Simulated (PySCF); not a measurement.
Gas-phase reaction: 2 As + 3 N2H2 ⇌ 2 AsH3 + 3 N2

Method: PySCF energies plus ideal-gas RRHO corrections (1 bar). † marks an energy on the PBE0/def2-TZVP geometry and frequencies. MP2 and CCSD(T) freeze the core. Open shells (unrestricted): As (multiplicity 4); the rest are closed-shell singlets. As: all electrons, no relativistic terms. MP2 isn't extrapolated to the basis-set limit; its ΔH°(298 K) is -1055.3 kJ in def2-SVP and -1070.8 kJ in def2-TZVPP. CCSD(T) isn't extrapolated to the basis-set limit; its ΔH°(298 K) is -1011.2 kJ in def2-SVP and -1042.6 kJ in def2-TZVPP. The harmonic model lacks anharmonicity and excited electronic states, which grow with temperature; levels with a mode under 35 cm⁻¹ are left out.

ΔH° and ΔS° at 298 K: CCSD(T)/def2-SVP† -1011 kJ, 18 J/K; HF/def2-TZVP† -879 kJ, 18 J/K; M06-2X/def2-TZVP† -1007 kJ, 18 J/K; MP2/def2-SVP† -1055 kJ, 18 J/K.

Problem. With the heat capacities included, give log10 K (1 bar) at 800, 1200, 1400, 1600, 2500 K from CCSD(T)/def2-SVP†, HF/def2-TZVP†, M06-2X/def2-TZVP†, MP2/def2-SVP†.

Solution. 
```
T (K)  CCSD(T)/def2-SVP†  HF/def2-TZVP†  M06-2X/def2-TZVP†  MP2/def2-SVP†
-----  -----------------  -------------  -----------------  -------------
800                 67.3           58.6               67.0           70.2
1200                45.5           39.7               45.3           47.4
1400                39.3           34.3               39.1           40.9
1600                34.6           30.3               34.5           36.1
2500                22.9           20.1               22.8           23.8
```
